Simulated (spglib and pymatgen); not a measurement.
## CoCu2SnSe4: one structure

Space group I-42m (No. 121); a = b = 5.704 Å, c = 11.288 Å, α = β = γ = 90.00°

| atom | site | symmetry | x | y | z |
|---|---|---|---|---|---|
| Co | 2a | -42m | 0.0000 | 0.0000 | 0.0000 |
| Cu | 4d | -4.. | 0.0000 | 0.5000 | 0.2500 |
| Sn | 2b | -42m | 0.0000 | 0.0000 | 0.5000 |
| Se | 8i | ..m | 0.2286 | 0.2286 | 0.1323 |

Question: Which reflections appear in the electron diffraction pattern down [1 -1 0]?

Answer: one of each Friedel pair, out to 0.75 1/Å (kinematic intensities, thin crystal, no double diffraction; above 0.5 % of the strongest):

| hkl | g (1/Å) | d (Å) | I (%) |
|---|---|---|---|
| 002 | 0.177 | 5.644 | 1.1 |
| 110 | 0.248 | 4.033 | 3.0 |
| 112 | 0.305 | 3.281 | 100 |
| 1 1 -2 | 0.305 | 3.281 | 100 |
| 114 | 0.432 | 2.312 | 1.8 |
| 1 1 -4 | 0.432 | 2.312 | 1.8 |
| 220 | 0.496 | 2.017 | 92 |
| 006 | 0.532 | 1.881 | 4.0 |
| 116 | 0.587 | 1.705 | 34 |
| 1 1 -6 | 0.587 | 1.705 | 34 |
| 008 | 0.709 | 1.411 | 45 |
| 226 | 0.727 | 1.376 | 1.8 |
| 2 2 -6 | 0.727 | 1.376 | 1.8 |
| 330 | 0.744 | 1.344 | 0.9 |
| 118 | 0.751 | 1.332 | 1.5 |
| 1 1 -8 | 0.751 | 1.332 | 1.5 |

Coordinates from mp-11771 of the Materials Project (computed, not measured). Analysis: spglib and pymatgen, 0.01 Å.
